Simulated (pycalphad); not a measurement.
All values are pycalphad results on the COST 507 light-alloy database (1999) (1 atm), not direct measurements. These are 1990s assessments: newer ones move some temperatures and phases. Phase fractions are per mole of atoms. Diffusion is slow at the low end, where real alloys seldom reach equilibrium.

Give the equilibrium state of Fe-16.63Mn (wt.%) at 600 K.

bcc, fraction 0.598, with 3.6 Mn wt.%; fcc, fraction 0.402, with 36.1 Mn wt.%.

Give the equilibrium state of Fe-16.63Mn (wt.%) at 500 K.

bcc, fraction 0.784, with 2.9 Mn wt.%; α-Mn, fraction 0.216, with 67.0 Mn wt.%.
